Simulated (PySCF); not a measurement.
Gas-phase reaction: C2H6 + C6H6 ⇌ 2 C4H6 (butadiene)

Method: PySCF energies (xtb for GFN2) plus ideal-gas RRHO corrections (1 bar). 'Table' is the NASA 1993 thermochemical table (part measured, part estimated). † marks an energy on the PBE0/def2-TZVP geometry and frequencies; other levels use their own. MP2 freezes the core. All species are closed-shell singlets. B3LYP is the form with VWN-RPA correlation. MP2 isn't extrapolated to the basis-set limit; its ΔH°(298 K) is 272.2 kJ in def2-SVP and 262.8 kJ in def2-TZVPP. The harmonic model lacks anharmonicity and excited electronic states, which grow with temperature; levels with a mode under 35 cm⁻¹ are left out. Internal rotation in C2H6, C4H6 (butadiene) is treated as a harmonic vibration of one conformer, which makes the entropy rough.

```tsv
level	ΔH°(298 K), kJ	minus table	ΔG°(1200 K), kJ
table	221.0	-	131.0
B3LYP/def2-TZVP†	216.3	-4.7	138.3
GFN2-xTB	278.5	57.5	195.9
HF/def2-TZVP†	210.4	-10.6	132.4
M06-2X/def2-TZVP†	234.4	13.4	156.3
MP2/def2-SVP†	272.2	51.2	194.2
MP2/def2-TZVPP†	262.8	41.8	184.7
PBE/def2-TZVP†	231.9	10.9	153.9
PBE0/def2-SVP†	267.6	46.6	189.6
LDA/def2-TZVP†	269.3	48.3	191.3
ωB97M-V/def2-TZVP†	237.4	16.4	159.4
```
